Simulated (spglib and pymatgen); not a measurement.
LaErSe2 in R-3m

Space group R-3m, hexagonal axes (No. 166); a = b = 4.1053 Å, c = 21.0053 Å, α = β = 90.00°, γ = 120.00°

| atom | site | symmetry | x | y | z |
|---|---|---|---|---|---|
| La | 3b | -3m | 0.0000 | 0.0000 | 0.5000 |
| Er | 3a | -3m | 0.0000 | 0.0000 | 0.0000 |
| Se | 6c | 3m | 0.0000 | 0.0000 | 0.2583 |

Do the factor-group analysis of the Γ-point phonons.

Point group -3m, 4 atoms in the primitive cell, 12 modes. Γ = A1g + Eg + 3A2u + 3Eu. Acoustic: A2u + Eu. IR active: 2A2u + 2Eu. Raman active: A1g + Eg. Silent: none. (Labels as in phonopy's character tables, standard setting.)

State what symmetry allows for the dielectric, piezoelectric and elastic tensors.


```
Property                                                                                               Value
------------------------  ----------------------------------------------------------------------------------
Point group                                                                                              -3m
Centre of inversion                                                                                      yes
Chiral (Sohncke) group                                                                                    no
Spontaneous polarisation                                                                           forbidden
Dielectric tensor                                                      2 independent; non-zero ε11, ε22, ε33
Piezoelectric tensor                                                                                all zero
Elastic tensor            6 independent; non-zero C11, C12, C13, C14, C22, C23, C24, C33, C44, C55, C56, C66
```

(Cartesian frame: a along x, b in the xy plane; Voigt indices.)

Structure: Materials Project mp-1222885, relaxed with DFT. (spglib and pymatgen; tolerance 0.01 Å.)
